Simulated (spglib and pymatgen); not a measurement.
**SrDy$_{2}$CuO$_{5}$: one structure**

This cell was written in a non-standard basis with a shifted origin.

```cif
data_Cu4Dy8O20Sr4
_chemical_formula_sum 'Cu4 Dy8 O20 Sr4'
_space_group_name_H-M_alt 'P 1'
_space_group_IT_number 1
_cell_length_a 15.15114
_cell_length_b 12.08896
_cell_length_c 14.06108
_cell_angle_alpha 30.712
_cell_angle_beta 63.646
_cell_angle_gamma 37.071
loop_
_space_group_symop_operation_xyz
  'x, y, z'
loop_
_atom_site_label
_atom_site_type_symbol
_atom_site_fract_x
_atom_site_fract_y
_atom_site_fract_z
_atom_site_occupancy
Cu1 Cu 0.43224 0.29366 0.89874 1
Cu2 Cu 0.93224 0.17792 0.84100 1
Cu3 Cu 0.93224 0.62018 0.89874 1
Cu4 Cu 0.43224 0.85140 0.84100 1
Dy1 Dy 0.43224 0.55698 0.22545 1
Dy2 Dy 0.43224 0.06240 0.50686 1
Dy3 Dy 0.93224 0.70344 0.22545 1
Dy4 Dy 0.93224 0.91460 0.51429 1
Dy5 Dy 0.43224 0.83638 0.23288 1
Dy6 Dy 0.93224 0.40918 0.23288 1
Dy7 Dy 0.93224 0.63520 0.50686 1
Dy8 Dy 0.43224 0.76814 0.51429 1
O1 O 0.67611 0.32011 0.01524 1
O2 O 0.17611 0.17599 0.21224 1
O3 O 0.68991 0.12340 0.54162 1
O4 O 0.18837 0.59859 0.72450 1
O5 O 0.67457 0.34818 0.19812 1
O6 O 0.67457 0.02002 0.02628 1
O7 O 0.17457 0.15408 0.02628 1
O8 O 0.68837 0.84847 0.52750 1
O9 O 0.93224 0.40444 0.54541 1
O10 O 0.17457 0.48224 0.19812 1
O11 O 0.67611 0.62311 0.21224 1
O12 O 0.43224 0.21606 0.54541 1
O13 O 0.68837 0.15147 0.72450 1
O14 O 0.68991 0.45156 0.71346 1
O15 O 0.18837 0.29559 0.52750 1
O16 O 0.18991 0.31750 0.71346 1
O17 O 0.17611 0.87299 0.01524 1
O18 O 0.18991 0.98934 0.54162 1
O19 O 0.93224 0.25552 0.19433 1
O20 O 0.43224 0.06714 0.19433 1
Sr1 Sr 0.93224 0.23130 0.03779 1
Sr2 Sr 0.93224 0.06714 0.70195 1
Sr3 Sr 0.43224 0.40444 0.03779 1
Sr4 Sr 0.43224 0.24028 0.70195 1
```

Question: Find the space group, the conventional cell and the occupied Wyckoff positions.

Answer: Orthorhombic, point group mmm, Pearson symbol oP36; the primitive cell holds 36 atoms. Sites, in one of the equivalent choices of origin:

Space group Pnma (No. 62); a = 12.0890 Å, b = 5.6430 Å, c = 7.1813 Å, α = β = γ = 90.00°

```
atom  site  symmetry       x       y       z
----  ----  --------  ------  ------  ------
Sr      4c       .m.  0.0866  0.7500  0.0821
Dy      4c       .m.  0.0732  0.2500  0.3944
Dy      4c       .m.  0.2864  0.2500  0.1130
Cu      4c       .m.  0.1633  0.2500  0.7789
O       4c       .m.  0.0942  0.2500  0.0745
O       8d         1  0.2236  0.5061  0.3485
O       8d         1  0.0670  0.0077  0.6641
```

Coordinates from mp-17687 of the Materials Project (computed, not measured). Worked out with spglib and pymatgen to 0.01 Å.
